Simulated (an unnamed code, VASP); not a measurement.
# Cross-check of Te (Tellurium) between VASP and the unnamed code, part 2 of 2

Aim: how closely do two programs agree when they are given the same cell, functional and k mesh? The cell is taken from a series of VASP runs on this material, whose earlier steps may have relaxed, scaled or displaced it; both programs get it as it stands.

VASP 6.6.1 and the unnamed code.

So far. Step 4 (Side by side): The walks stopped with 0.00 GPa left in the unnamed code and 0.01 GPa in VASP; each walk ends within a tolerance, so the volume difference is uncertain by about these residues over the bulk modulus, most in soft cells.

## Step 5: unnamed code: zone-centre phonons, r2SCAN

Level of this step: the unnamed code beside VASP: Kohn-Sham DFT, plane waves, r2SCAN (unnamed code).

Second derivatives magnify differences that forces hide, and they need a tight electronic threshold.

The cell is taken from a series of VASP runs on this material, whose earlier steps may have relaxed, scaled or displaced it; both programs get it as it stands.

The input, input.yaml:

```yaml
crystal:
  lattice:
    - [4.6053105293, 0.0, 0.0]
    - [-2.3026552646, 3.9883159107, 0.0]
    - [0.0, 0.0, 5.9185311832]
  atoms:
    - { symbol: Te, position: [0.2547234923, 0.0, 0.3333333333] }
    - { symbol: Te, position: [0.0, 0.2547234923, 0.6666666667] }
    - { symbol: Te, position: [0.7452765077, 0.7452765077, 0.0] }
hamiltonian:
  xc: r2scan
  pseudopotentials: { kind: paw }
kpoints:
  mp_grid: { grid: [5, 5, 4] }
scf:
  occupations: { method: gaussian, width: 0.05 }
phonons:
  method: dfpt
  qpoints: [[0, 0, 0]]
```

Run with:

```sh
$ dft run input.yaml --threads 4 --pin off --max-ram 9216MiB --backend cpu --events-out ev --progress --plain --runs-dir out
```

Numbers of over 12 decimals in the logs are rounded to 6 here.

The program printed:

```text
[...]
Crystal: 3 atoms, lattice volume = 108.708 Å³
Basis set: ecut = 500 eV, 2763 PW (Γ), exchange–correlation on 180×180×225 points (125 copies of the dense FFT grid, shifted against one another)
Bands: 29, of which v1, the nominal top of the filled ones, is band 24 counted from 1 (23 counted from 0)
Symmetry: 6 space group operations
k-points: 51 of 100 (irreducible under 1 space group operation, time reversal used)
[...]
Γ frequencies (cm⁻¹): 0.00 0.00 0.00 81.61 88.98 88.98 127.97 142.46 142.46
  non-analytic LO–TO correction: not included (Born effective charges unavailable; polar crystals: no LO–TO splitting at Γ)
--- Phonons (arbitrary-q DFPT): 1 explicit q-point ---
  q = [0, 0, 0] (of the zone-centre solve; hermiticity 1.04e-5, symmetrization 3.79e-8): -0.00 -0.00 -0.00 81.61 88.98 88.98 127.97 142.46 142.46
  sum rule: each row above includes the acoustic sum rule's correction from the zone centre's row sums; it moved no ω² by more than (0.57 cm⁻¹)²
[key lines of the parts left out:]
SCF converged after 9 iterations
Free energy (F): -20984.466578 eV
Fermi energy:    7.984712 eV
```

Elapsed: 75 s, on 4 threads of Arm Neoverse V1, shared host; peak memory 2.3 GiB; 4.9 min of CPU time.

## Step 6: VASP: zone-centre phonons, r2SCAN

The same cell, functional, mesh and smearing now go to VASP, with its own data sets and cutoff.

The input, INCAR:

```
SYSTEM = Te
PREC = Accurate
ENCUT = 400
EDIFF = 1E-08
NELM = 100
ISMEAR = 0
SIGMA = 0.05
LREAL = .FALSE.
ALGO = Normal
METAGGA = R2SCAN
LASPH = .TRUE.
NBANDS = 15
LORBIT = 11
LWAVE = .FALSE.
LCHARG = .FALSE.
KPAR = 2
IBRION = 6
NFREE = 2
POTIM = 0.015
ISIF = 2
NSW = 1
```

The input, POSCAR:

```
Te
1.0
    4.6053105293      0.0000000000      0.0000000000
   -2.3026552646      3.9883159107      0.0000000000
    0.0000000000      0.0000000000      5.9185311832
Te
3
Direct
    0.2547234923      0.0000000000      0.3333333333
    0.0000000000      0.2547234923      0.6666666667
    0.7452765077      0.7452765077      0.0000000000
```

The input, KPOINTS:

```
Automatic mesh
0
Gamma
5 5 4
0 0 0
```

Potentials, in the order of the species: Te (PBE family, release 64).

Run with:

```sh
$ mpirun -np 2 vasp_std
```

The program printed:

```text
[banner, memory and clock lines left out]
running    2 mpi-ranks, on    1 nodes
[...]
[... a notice as in an earlier step ...]

 LDA part: xc-table for (None), standard interpolation
 POSCAR, INCAR and KPOINTS ok, starting setup
[...]
entering main loop
       N       E                     dE             d eps       ncg     rms          rms(c)
[... 11 cycles as in an earlier step ...]
DAV:  12    -0.762420107692E+02   -0.86752E-07   -0.57557E-06   650   0.150E-02    0.520E-03
DAV:  13    -0.762420104311E+02    0.33810E-06   -0.41893E-07   736   0.501E-03    0.228E-03
DAV:  14    -0.762420104352E+02   -0.40841E-08   -0.19488E-08   593   0.913E-04
   1 F= -.76242010E+02 E0= -.76242010E+02  d E =-.258155E-16
[... from here on, the cycles between the ionic steps are left out ...]
   2 F= -.76241595E+02 E0= -.76241595E+02  d E =-.959185E-17
   3 F= -.76241492E+02 E0= -.76241492E+02  d E =-.524721E-16
   4 F= -.76241720E+02 E0= -.76241720E+02  d E =-.215291E-16
   5 F= -.76241720E+02 E0= -.76241720E+02  d E =-.215283E-16
   6 F= -.76241357E+02 E0= -.76241357E+02  d E =-.117252E-15
   7 F= -.76241358E+02 E0= -.76241358E+02  d E =-.117178E-15
 Finite differences progress:
  Degree of freedom:   3/  3
  Displacement:        2/  2
  Total:               6/  6
```

From OUTCAR (step 6):

```text
  Total        0.0114850      0.0102048     -0.0085230      0.0487330      0.0008657      0.1166035
  in kB        0.1692692      0.1504016     -0.1256150      0.7182435      0.0127583      1.7185400
  external PRESSURE =       0.0646853 kB  Pullay stress =       0.0000000 kB

 POSITION                                       TOTAL-FORCE (eV/Angst)
 -----------------------------------------------------------------------------------
      1.17308      0.00000      1.95784         0.005225      0.015474      0.086998
     -0.58654      1.01592      3.94569         0.010809     -0.003984     -0.042708
      1.71611      2.97240      0.00000        -0.016034     -0.011490     -0.044291
 -----------------------------------------------------------------------------------
    total drift:                               -0.000010     -0.000011      0.000080

  FREE ENERGIE OF THE ION-ELECTRON SYSTEM (eV)
  ---------------------------------------------------
  free  energy   TOTEN  =       -76.2413583458 eV

  energy  without entropy=      -76.2413583458  energy(sigma->0) =      -76.24135835

[... 2 parts as in an earlier step ...]

[... 1 further part left out ...]
[key lines of the parts left out:]
E-fermi :   5.2401
```

## Step 7: Side by side

What differs besides the data sets and the points named for the pairs above, as far as they apply: VASP uses finite displacements, the unnamed code perturbation theory. Total energies have different zeros and are not compared.

Both answers:

```
                  quantity  unnamed  VASP  difference
     optical mode 1 (cm⁻¹)    81.6   81.1     +0.63 %
optical mode 2 to 3 (cm⁻¹)    89.0   88.7     +0.27 %
     optical mode 4 (cm⁻¹)   128.0  129.1     -0.88 %
optical mode 5 to 6 (cm⁻¹)   142.5  143.5     -0.71 %
```

Modes are paired by rising frequency and degeneracy, not by their patterns, so a pair may still set unlike modes beside each other.

## Step 8: What the set-up changes

Further runs change the set-up of one program: the unnamed code's method, potentials or start, or VASP's data sets, cutoff or form of LDA. The table gives the unnamed code less VASP for each quantity, since a change that brings one quantity closer may part another.

```
                              run  optical mode 1 (%)  optical mode 2 to 3 (%)  optical mode 4 (%)  optical mode 5 to 6 (%)
                         as above                0.63                     0.27               -0.88                    -0.71
The unnamed code's all-electron LAPW method                0.74                     0.44               -0.65                    -0.53
```

The further unnamed-code run took 1.9 min on 4 threads of Arm Neoverse V1, shared host.

## Step 9: What came out

```json
{"difference in volume (relaxation of cell and atoms, r2SCAN)": "0.64 %", "r.m.s. difference of the optical zone-centre modes, each program's sorted by frequency (zone-centre phonons, r2SCAN)": "0.79 cm⁻¹", "difference in optical mode 4 (zone-centre phonons, r2SCAN)": "-0.9 %"}
```

**Reading.** The difference in volume is 0.64 % (relaxation of cell and atoms, r2SCAN), within the 1.2 % picked in this series as the mark of a large difference, as far as the stopping tolerances let one tell. Among the rows given in per cent, the largest difference of the zone-centre phonons, r2SCAN pair is in optical mode 4, -0.9 %. Zone-centre phonons, r2SCAN, the unnamed code's all-electron LAPW method: the difference in optical mode 2 to 3 goes from 0.27 to 0.44 %; the difference in optical mode 4 goes from -0.88 to -0.65 %; the difference in optical mode 5 to 6 goes from -0.71 to -0.53 %. Such differences can come from data sets, numerical settings and the points named under the comparisons, not from the functional's error against experiment.

[Lines on the potential files, build, host, timing and source positions are cut from VASP's logs without a mark.]

[Logs are printed without paths, hosts, clocks, repeated set-up lines and the standing remarks that a program may print on its own settings, such as how far it seeks lower states.]

[Hosts, paths, dates, database ids (printed as entryN), source tags and the programs' standing remarks are cut or masked in the printed files.]
